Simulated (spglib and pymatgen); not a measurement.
```cif
data_Cl20Cs8Pr4
_chemical_formula_sum 'Cs8 Pr4 Cl20'
_space_group_name_H-M_alt 'Pnma'
_space_group_IT_number 62
_space_group_name_Hall '-P 2ac 2n'
_cell_length_a 13.82485
_cell_length_b 9.16049
_cell_length_c 8.60363
_cell_angle_alpha 90.000
_cell_angle_beta 90.000
_cell_angle_gamma 90.000
loop_
_atom_site_label
_atom_site_type_symbol
_atom_site_symmetry_multiplicity
_atom_site_Wyckoff_symbol
_atom_site_fract_x
_atom_site_fract_y
_atom_site_fract_z
_atom_site_occupancy
Cs1 Cs 8 d 0.17023 0.00507 0.94184 1
Pr1 Pr 4 c 0.00432 0.25000 0.43385 1
Cl1 Cl 4 c 0.17191 0.25000 0.61324 1
Cl2 Cl 8 d 0.06783 0.54179 0.34228 1
Cl3 Cl 4 c 0.01451 0.25000 0.10937 1
Cl4 Cl 4 c 0.30903 0.25000 0.14695 1
```

Task: Which lines does a powder of this crystal give with Fe Kα radiation (λ = 1.93735 Å)?

Result: Simulated powder pattern, Fe Kα, λ = 1.93735 Å (kinematic, ideal powder, no thermal factors, no anomalous dispersion; the 30 strongest lines at most, above 1 %, up to 2θ = 90°):

```json
[
 {"2θ (°)": "17.77", "d (Å)": "6.271", "I/Imax (%)": "14", "hkl": "(011)"},
 {"2θ (°)": "24.08", "d (Å)": "4.645", "I/Imax (%)": "12", "hkl": "(211)"},
 {"2θ (°)": "26.03", "d (Å)": "4.302", "I/Imax (%)": "42", "hkl": "(002)"},
 {"2θ (°)": "27.28", "d (Å)": "4.108", "I/Imax (%)": "14", "hkl": "(102)"},
 {"2θ (°)": "27.59", "d (Å)": "4.062", "I/Imax (%)": "100", "hkl": "(301)"},
 {"2θ (°)": "28.91", "d (Å)": "3.880", "I/Imax (%)": "80", "hkl": "(121)"},
 {"2θ (°)": "29.39", "d (Å)": "3.818", "I/Imax (%)": "47", "hkl": "(220)"},
 {"2θ (°)": "35.16", "d (Å)": "3.207", "I/Imax (%)": "27", "hkl": "(401)"},
 {"2θ (°)": "36.94", "d (Å)": "3.058", "I/Imax (%)": "60", "hkl": "(122)"},
 {"2θ (°)": "37.17", "d (Å)": "3.039", "I/Imax (%)": "40", "hkl": "(321)"},
 {"2θ (°)": "39.66", "d (Å)": "2.856", "I/Imax (%)": "44", "hkl": "(222)"},
 {"2θ (°)": "41.11", "d (Å)": "2.759", "I/Imax (%)": "30", "hkl": "(420)"},
 {"2θ (°)": "42.90", "d (Å)": "2.649", "I/Imax (%)": "15", "hkl": "(203)"},
 {"2θ (°)": "44.75", "d (Å)": "2.545", "I/Imax (%)": "18", "hkl": "(213)"},
 {"2θ (°)": "46.89", "d (Å)": "2.435", "I/Imax (%)": "12", "hkl": "(303)"},
 {"2θ (°)": "47.74", "d (Å)": "2.394", "I/Imax (%)": "12", "hkl": "(123)"},
 {"2θ (°)": "49.31", "d (Å)": "2.322", "I/Imax (%)": "14", "hkl": "(422)"},
 {"2θ (°)": "49.72", "d (Å)": "2.304", "I/Imax (%)": "20", "hkl": "(600)"},
 {"2θ (°)": "49.98", "d (Å)": "2.293", "I/Imax (%)": "12", "hkl": "(223)"},
 {"2θ (°)": "50.05", "d (Å)": "2.290", "I/Imax (%)": "32", "hkl": "(040)"},
 {"2θ (°)": "50.23", "d (Å)": "2.282", "I/Imax (%)": "40", "hkl": "(521)"},
 {"2θ (°)": "52.07", "d (Å)": "2.207", "I/Imax (%)": "16", "hkl": "(403)"},
 {"2θ (°)": "53.68", "d (Å)": "2.146", "I/Imax (%)": "11", "hkl": "(413)"},
 {"2θ (°)": "56.97", "d (Å)": "2.031", "I/Imax (%)": "15", "hkl": "(602)"},
 {"2θ (°)": "57.26", "d (Å)": "2.022", "I/Imax (%)": "11", "hkl": "(042)"},
 {"2θ (°)": "58.10", "d (Å)": "1.995", "I/Imax (%)": "27", "hkl": "(341)"},
 {"2θ (°)": "73.22", "d (Å)": "1.624", "I/Imax (%)": "15", "hkl": "(640)"},
 {"2θ (°)": "75.11", "d (Å)": "1.589", "I/Imax (%)": "11", "hkl": "(443)"},
 {"2θ (°)": "76.26", "d (Å)": "1.569", "I/Imax (%)": "11", "hkl": "(225)"},
 {"2θ (°)": "79.21", "d (Å)": "1.520", "I/Imax (%)": "11", "hkl": "(642)"}
]
```

Structure: Materials Project mp-1213713, relaxed with DFT. Analysis: spglib and pymatgen, 0.01 Å.
